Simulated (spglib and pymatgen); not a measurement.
# Ba3Re2O9 in R-3m

Space group R-3m, hexagonal axes (No. 166); a = 5.748 Å, b = 5.748 Å, c = 20.875 Å, α = 90.00°, β = 90.00°, γ = 120.00°

```json
[
 {"atom": "Ba", "site": "3a", "symmetry": "-3m", "x": "0.0000", "y": "0.0000", "z": "0.0000"},
 {"atom": "Ba", "site": "6c", "symmetry": "3m", "x": "0.0000", "y": "0.0000", "z": "0.2115"},
 {"atom": "Re", "site": "6c", "symmetry": "3m", "x": "0.0000", "y": "0.0000", "z": "0.3919"},
 {"atom": "O", "site": "9e", "symmetry": ".2/m", "x": "0.0000", "y": "0.5000", "z": "0.0000"},
 {"atom": "O", "site": "18h", "symmetry": ".m", "x": "0.1751", "y": "0.3503", "z": "0.1041"}
]
```

Do the factor-group analysis of the Γ-point phonons.

Point group -3m, 14 atoms in the primitive cell, 42 modes. Γ = 4A1g + A2g + 5Eg + 2A1u + 7A2u + 9Eu. Acoustic: A2u + Eu. IR active: 6A2u + 8Eu. Raman active: 4A1g + 5Eg. Silent: A2g + 2A1u. (Labels as in phonopy's character tables, standard setting.)

The structure is the DFT-relaxed one (GGA, GGA+U or r2SCAN) of Materials Project entry mp-38972. Worked out with spglib and pymatgen to 0.01 Å.
